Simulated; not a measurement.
The structure below was handed to an optimiser as a first guess. Al(Me)2(NH3), ligands placed rigidly round Al1: trigonal pyramidal.

```xyz
13

Al     0.0172     0.0154     1.1770
C      1.7504     0.0154     0.0940
H      2.4017    -0.8259     0.3579
H      2.3399     0.9164     0.2875
H      1.6251    -0.0262    -0.9955
C     -0.8484     1.5147     0.0952
H     -1.8771     1.3118    -0.2259
H     -0.2871     1.7788    -0.8110
H     -0.8974     2.4354     0.6853
N     -0.9251    -1.6168    -0.0006
H     -1.5990    -1.1137    -0.5705
H     -1.4246    -2.3219     0.5302
H     -0.2757    -2.0834    -0.6236
```
Charge 0, spin multiplicity 2.

Method: PBE/def2-TZVP, unrestricted as run.

After 20 energy evaluations the energy has fallen by 9.37 kcal/mol and the intended bonds are there, in a shape that is pyramidal, angles summing to 315°. The end point (Cs): minimum.

Final geometry:
Distances (Å): Al1–C2 1.999, Al1–C6 1.999, Al1–N10 2.117, C2–H3 1.102, C2–H4 1.102, C2–H5 1.106, C6–H7 1.102, C6–H8 1.106, C6–H9 1.102, N10–H11 1.028, N10–H12 1.024, N10–H13 1.024; angles (°): C2–Al1–C6 116.9, C2–Al1–N10 99.3, C6–Al1–N10 99.3, Al1–C2–H3 113.5, Al1–C2–H4 110.8, Al1–C2–H5 111.4, H3–C2–H4 106.5, H3–C2–H5 107.7, H4–C2–H5 106.6, Al1–C6–H7 113.5, Al1–C6–H8 111.4, Al1–C6–H9 110.8, H7–C6–H8 107.7, H7–C6–H9 106.5, H8–C6–H9 106.6, Al1–N10–H11 112.7, Al1–N10–H12 110.7, Al1–N10–H13 110.7, H11–N10–H12 107.6, H11–N10–H13 107.6, H12–N10–H13 107.3.

At the end point <S²> = 0.75. Bonds are judged by distance (1.2 times the sum of covalent radii, 1.32 for bridging hydrogen, 1.5 where pieces are held stiffly; atoms across a flat four-ring of two O, N, S or halogen bridges, and doubly bridged s-block atoms, are not joined).
